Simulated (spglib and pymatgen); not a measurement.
A powder of HoCuPb is hexagonal.

Simulated powder pattern, Ag Kα, λ = 0.560885 Å (kinematic, ideal powder, no thermal factors, no anomalous dispersion; the 18 strongest lines at most, above 1 %, up to 2θ = 30°):

| 2θ (°) | I/Imax (%) |
|---|---|
| 9.25 | 42 |
| 11.98 | 100 |
| 14.14 | 80 |
| 15.50 | 28 |
| 16.92 | 9.5 |
| 17.58 | 7.8 |
| 18.57 | 32 |
| 19.41 | 2.9 |
| 21.04 | 12 |
| 22.11 | 9.3 |
| 22.63 | 23 |
| 23.41 | 32 |
| 23.52 | 11 |
| 24.61 | 17 |
| 25.44 | 13 |
| 27.55 | 6.8 |
| 27.78 | 5.9 |
| 28.49 | 10 |

Task: Index the lines and give the lattice centring and cell parameters.

Result: Centring P, a = b = 4.559 Å, c = 7.339 Å, α = β = 90.00°, γ = 120.00°. Lines: 9.25° (1 0 -1 1), 11.98° (1 0 -1 2), 14.14° (1 1 -2 0), 15.50° (1 0 -1 3), 16.92° (2 0 -2 1), 17.58° (0004), 18.57° (2 0 -2 2), 19.41° (1 0 -1 4), 21.04° (2 0 -2 3), 22.11° (2 1 -3 1), 22.63° (1 1 -2 4), 23.41° (2 1 -3 2), 23.52° (1 0 -1 5), 24.61° (3 0 -3 0), 25.44° (2 1 -3 3), 27.55° (2 0 -2 5), 27.78° (1 0 -1 6), 28.49° (2 2 -4 0). The structure behind the pattern has space group P6₃mc (No. 186); the lines alone need not fix it.

Coordinates from mp-16750 of the Materials Project (computed, not measured). Worked out with spglib and pymatgen to 0.01 Å.
